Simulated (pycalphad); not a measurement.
An equivalent pycalphad script:

```python
from pycalphad import Database, equilibrium, calculate, variables as v
import numpy as np
db = Database('COST507.tdb')
comps = ['TI', 'TA', 'VA']
phases = ['BCC_A2', 'HCP_A3', 'LIQUID']
eq = equilibrium(db, comps, phases, {v.X('TA'): 0.432, v.T: np.arange(3500, 499, -75), v.P: 101325, v.N: 1}, output=['HM', 'SM'])
```

Computed with pycalphad from the COST 507 light-alloy database (1999), at 1 atm. The database dates from 1999; later assessments differ in places, in temperatures and in the compounds included. Phase fractions are per mole of atoms. Kinetics are ignored, which matters at the lower temperatures.

Results at three of the temperatures:

```
T = 3275.00 K, P = 101325 Pa, N = 1 mol of atoms
G = -287382 J/mol, H = 131759 J/mol, S = 127.98 J/(mol K)  (SER reference)
chemical potentials (J/mol): Ti -282138, Ta -294276
phase             fraction      x(Ti)      x(Ta)
LIQUID              1.0000     0.5680     0.4320
```

```
T = 875.00 K, P = 101325 Pa, N = 1 mol of atoms
G = -42001 J/mol, H = 20996 J/mol, S = 72.00 J/(mol K)  (SER reference)
chemical potentials (J/mol): Ti -37108, Ta -48435
phase             fraction      x(Ti)      x(Ta)
BCC_A2              0.8537     0.4997     0.5003
HCP_A3              0.1463     0.9665     0.0335
```

```
T = 500.00 K, P = 101325 Pa, N = 1 mol of atoms
G = -19253 J/mol, H = 5735 J/mol, S = 49.97 J/(mol K)  (SER reference)
chemical potentials (J/mol): Ti -16864, Ta -22393
phase             fraction      x(Ti)      x(Ta)
HCP_A3              0.5474     0.9947     0.0053
BCC_A2              0.4526     0.0520     0.9480
```

Changes of the phase set, refined by bisection:

```json
[
 {"T (°C)": "2165.8", "phases above": "liquid", "phases below": "bcc + liquid"},
 {"T (°C)": "1997.3", "phases above": "bcc + liquid", "phases below": "bcc"},
 {"T (°C)": "617.2", "phases above": "bcc", "phases below": "bcc + hcp"}
]
```

BCC_A2 is bcc; HCP_A3 is hcp.
